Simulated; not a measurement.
The work function (top / bottom face where they differ) in a series of structures.

Cell A: a slab of TiN (rock salt, Fm-3m) cut along (100), 40 atoms, square cell of 6.01 Å (36.1 Å²), symmetry P4/mmm, 8.6 Å thick under 16 Å of vacuum, in-plane vectors held at the crystal's; planes from bottom to top: Ti4N4 × 5; all atoms within 0.5 Å of the crystal's sites, so no reconstruction; partly filled levels (a metallic host or states in the gap) with PBE; spin state with PBE: run without spin, k-point mesh 4×4×1.
```yaml
crystal:
  lattice:
    - [6.00621, 0.00000, 0.00000]
    - [0.00000, 6.00621, 0.00000]
    - [0.00000, 0.00000, 24.49406]
  atoms:
    - { symbol: Ti, position: [0.00000, 0.00000, 0.33176] }
    - { symbol: N, position: [0.25000, 0.25000, 0.32449] }
    - { symbol: Ti, position: [0.00000, 0.50000, 0.33176] }
    - { symbol: N, position: [0.25000, 0.75000, 0.32449] }
    - { symbol: Ti, position: [0.50000, 0.00000, 0.33176] }
    - { symbol: N, position: [0.75000, 0.25000, 0.32449] }
    - { symbol: Ti, position: [0.50000, 0.50000, 0.33176] }
    - { symbol: N, position: [0.75000, 0.75000, 0.32449] }
    - { symbol: Ti, position: [0.25000, 0.25000, 0.41346] }
    - { symbol: N, position: [0.00000, 0.00000, 0.41342] }
    - { symbol: Ti, position: [0.25000, 0.75000, 0.41346] }
    - { symbol: N, position: [0.00000, 0.50000, 0.41342] }
    - { symbol: Ti, position: [0.75000, 0.25000, 0.41346] }
    - { symbol: N, position: [0.50000, 0.00000, 0.41342] }
    - { symbol: Ti, position: [0.75000, 0.75000, 0.41346] }
    - { symbol: N, position: [0.50000, 0.50000, 0.41342] }
    - { symbol: Ti, position: [0.00000, 0.00000, 0.50000] }
    - { symbol: N, position: [0.25000, 0.25000, 0.50000] }
    - { symbol: Ti, position: [0.00000, 0.50000, 0.50000] }
    - { symbol: N, position: [0.25000, 0.75000, 0.50000] }
    - { symbol: Ti, position: [0.50000, 0.00000, 0.50000] }
    - { symbol: N, position: [0.75000, 0.25000, 0.50000] }
    - { symbol: Ti, position: [0.50000, 0.50000, 0.50000] }
    - { symbol: N, position: [0.75000, 0.75000, 0.50000] }
    - { symbol: Ti, position: [0.25000, 0.25000, 0.58654] }
    - { symbol: N, position: [0.00000, 0.00000, 0.58658] }
    - { symbol: Ti, position: [0.25000, 0.75000, 0.58654] }
    - { symbol: N, position: [0.00000, 0.50000, 0.58658] }
    - { symbol: Ti, position: [0.75000, 0.25000, 0.58654] }
    - { symbol: N, position: [0.50000, 0.00000, 0.58658] }
    - { symbol: Ti, position: [0.75000, 0.75000, 0.58654] }
    - { symbol: N, position: [0.50000, 0.50000, 0.58658] }
    - { symbol: Ti, position: [0.00000, 0.00000, 0.66824] }
    - { symbol: N, position: [0.25000, 0.25000, 0.67551] }
    - { symbol: Ti, position: [0.00000, 0.50000, 0.66824] }
    - { symbol: N, position: [0.25000, 0.75000, 0.67551] }
    - { symbol: Ti, position: [0.50000, 0.00000, 0.66824] }
    - { symbol: N, position: [0.75000, 0.25000, 0.67551] }
    - { symbol: Ti, position: [0.50000, 0.50000, 0.66824] }
    - { symbol: N, position: [0.75000, 0.75000, 0.67551] }
```

Cell B: a slab of TiN (rock salt, Fm-3m) cut along (100), 41 atoms, square cell of 6.01 Å (36.1 Å²), symmetry P4mm, 10.7 Å thick under 16 Å of vacuum, in-plane vectors held at the crystal's; planes from bottom to top: Ti4N4 × 4 | Ti3N4 | Ti | O; added, foreign or displaced atoms, above the top plane: TiO bound through Ti to 5 N at 2.21–2.69 Å; partly filled levels (a metallic host or states in the gap) with PBE; spin state with PBE: run without spin, k-point mesh 4×4×1.
```xyz
41
Lattice="6.0062 0.0000 0.0000 0.0000 6.0062 0.0000 0.0000 0.0000 26.3493" Properties=species:S:1:pos:R:3 pbc="T T T"
Ti     0.0000     0.0000     8.0986
N      1.5016     1.5016     7.9267
Ti     0.0000     3.0031     8.1017
N      1.5016     4.5046     7.9267
Ti     3.0031     0.0000     8.1017
N      4.5046     1.5016     7.9267
Ti     3.0031     3.0031     8.1048
N      4.5046     4.5046     7.9267
Ti     1.5062     1.5062    10.1062
N      0.0000     0.0000    10.0672
Ti     1.5062     4.5000    10.1062
N      0.0000     3.0031    10.1104
Ti     4.5000     1.5062    10.1062
N      3.0031     0.0000    10.1104
Ti     4.5000     4.5000    10.1062
N      3.0031     3.0031    10.1016
Ti     0.0000     0.0000    12.1637
N      1.5007     1.5007    12.2311
Ti     0.0000     3.0031    12.2460
N      1.5007     4.5055    12.2311
Ti     3.0031     0.0000    12.2460
N      4.5055     1.5007    12.2311
Ti     3.0031     3.0031    12.2095
N      4.5055     4.5055    12.2311
Ti     1.4593     1.4593    14.3591
N      0.0000     0.0000    14.3157
Ti     1.4593     4.5469    14.3591
N      0.0000     3.0031    14.3516
Ti     4.5469     1.4593    14.3591
N      3.0031     0.0000    14.3516
Ti     4.5469     4.5469    14.3591
N      3.0031     3.0031    14.3857
Ti     0.0000     0.0000    17.0060
N      1.5209     1.5209    16.4886
Ti     0.0000     3.0031    16.3559
N      1.5209     4.4853    16.4886
Ti     3.0031     0.0000    16.3559
N      4.4853     1.5209    16.4886
Ti     3.0031     3.0031    16.3606
N      4.4853     4.4853    16.4886
O      0.0000     0.0000    18.6393
```

Cell C: a slab of TiN (rock salt, Fm-3m) cut along (100), 41 atoms, square cell of 6.01 Å (36.1 Å²), symmetry Cm, 10.7 Å thick under 16 Å of vacuum, in-plane vectors held at the crystal's; planes from bottom to top: Ti4N4 × 4 | Ti3N3O | Ti | N; added, foreign or displaced atoms, above the top plane and within the planes: N bound to 1 Ti at 1.65 Å; O bound to 5 Ti at 2.12–2.23 Å; partly filled levels (a metallic host or states in the gap) with PBE; spin state with PBE: run without spin, k-point mesh 4×4×1.
```yaml
crystal:
  lattice:
    - [6.00621, 0.00000, 0.00000]
    - [0.00000, 6.00621, 0.00000]
    - [0.00000, 0.00000, 26.34932]
  atoms:
    - { symbol: Ti, position: [0.99975, 0.99975, 0.30734] }
    - { symbol: N, position: [0.24965, 0.24965, 0.30113] }
    - { symbol: Ti, position: [0.99977, 0.49970, 0.30751] }
    - { symbol: N, position: [0.24956, 0.74949, 0.30067] }
    - { symbol: Ti, position: [0.49970, 0.99977, 0.30751] }
    - { symbol: N, position: [0.74949, 0.24956, 0.30067] }
    - { symbol: Ti, position: [0.49964, 0.49964, 0.30768] }
    - { symbol: N, position: [0.74970, 0.74970, 0.30111] }
    - { symbol: Ti, position: [0.25058, 0.25058, 0.38407] }
    - { symbol: N, position: [0.99957, 0.99957, 0.38193] }
    - { symbol: Ti, position: [0.25054, 0.74863, 0.38349] }
    - { symbol: N, position: [0.99941, 0.49983, 0.38367] }
    - { symbol: Ti, position: [0.74863, 0.25054, 0.38349] }
    - { symbol: N, position: [0.49983, 0.99941, 0.38367] }
    - { symbol: Ti, position: [0.74862, 0.74862, 0.38374] }
    - { symbol: N, position: [0.49964, 0.49964, 0.38343] }
    - { symbol: Ti, position: [0.99971, 0.99971, 0.46126] }
    - { symbol: N, position: [0.24933, 0.24933, 0.46431] }
    - { symbol: Ti, position: [0.99879, 0.50073, 0.46502] }
    - { symbol: N, position: [0.24993, 0.74950, 0.46440] }
    - { symbol: Ti, position: [0.50073, 0.99879, 0.46502] }
    - { symbol: N, position: [0.74950, 0.24993, 0.46440] }
    - { symbol: Ti, position: [0.50003, 0.50003, 0.46330] }
    - { symbol: N, position: [0.74970, 0.74970, 0.46398] }
    - { symbol: Ti, position: [0.24185, 0.24185, 0.54301] }
    - { symbol: N, position: [0.00102, 0.00102, 0.54242] }
    - { symbol: Ti, position: [0.24101, 0.75802, 0.54534] }
    - { symbol: N, position: [0.00000, 0.49959, 0.54514] }
    - { symbol: Ti, position: [0.75802, 0.24101, 0.54534] }
    - { symbol: N, position: [0.49959, 0.00000, 0.54514] }
    - { symbol: Ti, position: [0.75743, 0.75743, 0.54468] }
    - { symbol: N, position: [0.49953, 0.49953, 0.54559] }
    - { symbol: Ti, position: [0.00103, 0.00103, 0.64570] }
    - { symbol: N, position: [0.01058, 0.01058, 0.70809] }
    - { symbol: Ti, position: [0.98804, 0.50816, 0.62141] }
    - { symbol: N, position: [0.25737, 0.74228, 0.62579] }
    - { symbol: Ti, position: [0.50816, 0.98804, 0.62141] }
    - { symbol: N, position: [0.74228, 0.25737, 0.62579] }
    - { symbol: Ti, position: [0.50351, 0.50351, 0.62048] }
    - { symbol: N, position: [0.74472, 0.74472, 0.62642] }
    - { symbol: O, position: [0.25405, 0.25405, 0.62365] }
```

Computed with an electronic-structure code (plane waves, PAW), the program's default PAW set, cutoff 420 eV, 500 eV for r2SCAN. The structures are at rest with PBE, within the held lattices; other levels are single points on them. Neutral cells; Fermi-Dirac smearing of at most 0.05 eV in the solids, energies taken to zero width. The lattices are those relaxed with PBE, so at other levels the solids can be strained, which adds to the spread. Larger cells are relaxed from a start prepared with the learned potential CHGNet, on a coarser mesh till forces fall under 0.03 eV/Å, which some starts already meet. The structures are the rest points that the relaxations reached, not proven lowest. Values are for these cell sizes. A dispersion term ran beside these levels; it doesn't touch the electrons. Vacuum level less Fermi level; the slabs are metallic.

Q: Give the work function (top / bottom face where they differ) (eV) at the level PBE, cell by cell.

A: 
```json
[
 {"system": "A", "PBE": "2.89"},
 {"system": "B", "PBE": "5.58 / 2.89"},
 {"system": "C", "PBE": "6.42 / 2.89"}
]
```

With PBE the top face's value is lowest for A and highest for C.

Q: And at the other levels?

A: 
| system | r2SCAN |
|---|---|
| A | 2.80 |
| B | 5.61 / 2.80 |
| C | 6.62 / 2.80 |

With r2SCAN the top face's value is lowest for A and highest for C.

The program is a code for electronic structure.
